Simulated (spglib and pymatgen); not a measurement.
Space group C2/m (No. 12); a = 39.1536 Å, b = 3.9298 Å, c = 11.3611 Å, α = 90.00°, β = 91.46°, γ = 90.00°

| atom | site | symmetry | x | y | z |
|---|---|---|---|---|---|
| Ce | 4i | m | 0.3670 | 0.0000 | 0.3484 |
| Ce | 4i | m | 0.1045 | 0.0000 | 0.0115 |
| Er | 4i | m | 0.4620 | 0.0000 | 0.2708 |
| Er | 4i | m | 0.0696 | 0.0000 | 0.3614 |
| Er | 4i | m | 0.2632 | 0.0000 | 0.3522 |
| Er | 4i | m | 0.2975 | 0.5000 | 0.0587 |
| Er | 2a | 2/m | 0.0000 | 0.0000 | 0.0000 |
| Er | 4i | m | 0.1575 | 0.5000 | 0.3005 |
| S | 4i | m | 0.0927 | 0.5000 | 0.2117 |
| S | 4i | m | 0.0879 | 0.0000 | 0.7512 |
| S | 4i | m | 0.0080 | 0.0000 | 0.2405 |
| S | 4i | m | 0.3505 | 0.0000 | 0.0918 |
| S | 4i | m | 0.4531 | 0.0000 | 0.0308 |
| S | 4i | m | 0.1690 | 0.0000 | 0.1507 |
| S | 4i | m | 0.2548 | 0.0000 | 0.1190 |
| S | 4i | m | 0.1891 | 0.0000 | 0.6904 |
| S | 4i | m | 0.4449 | 0.0000 | 0.4928 |
| S | 4i | m | 0.1348 | 0.0000 | 0.4535 |
| S | 4i | m | 0.2804 | 0.0000 | 0.5890 |

Primitive lattice vectors (Å):
```
19.5768  -1.9649   0.0000
19.5768   1.9649   0.0000
-0.2891   0.0000  11.3575
```

**Question.** Give the reciprocal lattice vectors (with 2π) and the volume of the Brillouin zone.

**Answer.** rows in 1/Å:
```
 0.1605  -1.5988   0.0041
 0.1605   1.5988   0.0041
 0.0000   0.0000   0.5532
```

Zone volume 0.2839 Å⁻³.

**Question.** How many irreducible k-points remain of a Γ-centred 10×10×4 mesh, with time reversal?

**Answer.** 117 of 400.

The structure is the DFT-relaxed one (GGA, GGA+U or r2SCAN) of Materials Project entry mp-1213853. (spglib and pymatgen; tolerance 0.01 Å.)
